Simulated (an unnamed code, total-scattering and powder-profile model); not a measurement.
# Two scans of Ca3RuS4

Space group Pmmm (no. 47), a = 3.8955 Å, b = 5.5365 Å, c = 7.6132 Å.

| site | atom | x | y | z |
| --- | --- | --- | --- | --- |
| 1e | Ru | 0 | 1/2 | 0 |
| 2s | Ca | 1/2 | 0 | 0.7599 |
| 1g | Ca | 0 | 1/2 | 1/2 |
| 2t | S | 1/2 | 1/2 | 0.2073 |
| 1a | S | 0 | 0 | 0 |
| 1c | S | 0 | 0 | 1/2 |

A made-up structure: cell and coordinates come from a PBE relaxation of a made-up starting structure.

Simulated profile: kinematic lines, pseudo-Voigt shape with a Gaussian part from the instrument and a Lorentzian part 0.9λ/(D cos θ) + 4ε tan θ from the sample; no absorption or asymmetry.

Set-up: Cu Kα1+Kα2 X-rays, λ = 1.5406 Å (Kα1); 5° to 60° in steps of 0.013°; instrument width H² = U tan²θ + V tan θ + W with U = 0.0164, V = -0.00274, W = 0.00796 deg²; strongest peak 10000 counts, Poisson noise, background 5 % of it at low angle.

Reference scan (large, strain-free, randomly oriented crystallites), peaks as picked:

| 2θ (°) | height | FWHM (°) |
| --- | --- | --- |
| 11.622 | 48.6 | 0.094 |
| 16.004 | 11.1 | 0.104 |
| 19.825 | 19.9 | 0.107 |
| 22.833 | 4.0 | 0.129 |
| 23.359 | 6.0 | 0.118 |
| 25.681 | 2.3 | 0.129 |
| 27.992 | 12.0 | 0.128 |
| 28.446 | 13.3 | 0.132 |
| 30.404 | 4.7 | 0.146 |
| 32.321 | 55.6 | 0.139 |
| 32.876 | 100.0 | 0.140 |
| 34.449 | 5.0 | 0.145 |
| 36.752 | 3.0 | 0.173 |
| 39.928 | 1.7 | 0.102 |
| 40.245 | 2.1 | 0.171 |
| 41.740 | 1.2 | 0.118 |
| 42.481 | 5.7 | 0.167 |
| 45.665 | 4.8 | 0.134 |
| 46.597 | 16.3 | 0.054 |
| 46.759 | 64.0 | 0.116 |
| 46.879 | 30.0 | 0.033 |
| 47.746 | 11.7 | 0.115 |
| 48.190 | 1.9 | 0.128 |
| 49.574 | 0.7 | 0.279 |

Second sample, same set-up:

```
2θ (°)  height  FWHM (°)
11.617    33.5     0.554
16.003     8.6     0.533
19.836    15.0     0.564
23.289     5.6     1.043
25.692     2.7     0.504
28.402    16.1     0.915
30.432     7.2     0.310
32.877   100.0     1.041
36.794     3.9     0.471
40.202     3.5     0.717
42.528     5.9     0.588
46.774    68.3     0.730
51.100     3.7     0.527
54.471     5.7     0.297
55.491     6.5     0.534
56.302     6.6     0.643
57.875    15.0     1.655
58.908    12.5     0.416
```

Picked widths are read at half the prominence, so those of peaks with close neighbours or at the end of the range are artefacts.

With this source every line has a Kα2 partner of half the height 0.285° tan θ higher; where the pair is resolved both are picked and the widths read narrow. Widths of the Kα1 components of isolated lines, as a doublet fit would give them without noise (reference, second sample): 001 0.089° and 0.559°, 010 0.089° and 0.566°, 011 0.089° and 0.572°, 101 0.090° and 0.584°, 111 0.092° and 0.595°, 112 0.094° and 0.612°.

**Question.** What is different about the second sample, and by how much?

The peaks are wider. Take the Kα1 widths H, against H₀ of the reference:

| hkl | 2θ (°) | H (°) | H₀ (°) | β cos θ (10⁻³) | 4 sin θ |
| --- | --- | --- | --- | --- | --- |
| 001 | 11.61 | 0.559 | 0.089 | 9.459 | 0.405 |
| 010 | 16.00 | 0.566 | 0.089 | 9.536 | 0.557 |
| 011 | 19.81 | 0.572 | 0.089 | 9.602 | 0.688 |
| 101 | 25.67 | 0.584 | 0.090 | 9.701 | 0.888 |
| 111 | 30.39 | 0.595 | 0.092 | 9.781 | 1.048 |
| 112 | 36.76 | 0.612 | 0.094 | 9.888 | 1.261 |

With β = H − H₀²/H in radians, a Williamson–Hall line β cos θ = 0.9λ/D + 4ε sin θ has intercept 9.257×10⁻³ and slope 0.501×10⁻³, so D ≈ 15 nm and ε ≈ 0.0005.

The simulation used crystallites of 15 nm and microstrain 0.0005.

Cost of the run (unnamed code, cell relaxation, PBE, Ca3RuS4, 8 atoms, k-mesh 7×5×4, cutoff 420 eV): 22 s of wall time on 4 threads of Intel Xeon Platinum 8375C at 2.90GHz (Ice Lake), shared host.

[Logs are printed without paths, hosts, clocks, repeated set-up lines and the standing remarks that a program may print on its own settings, such as how far it seeks lower states.]

[A formula made up here can match a known compound.]
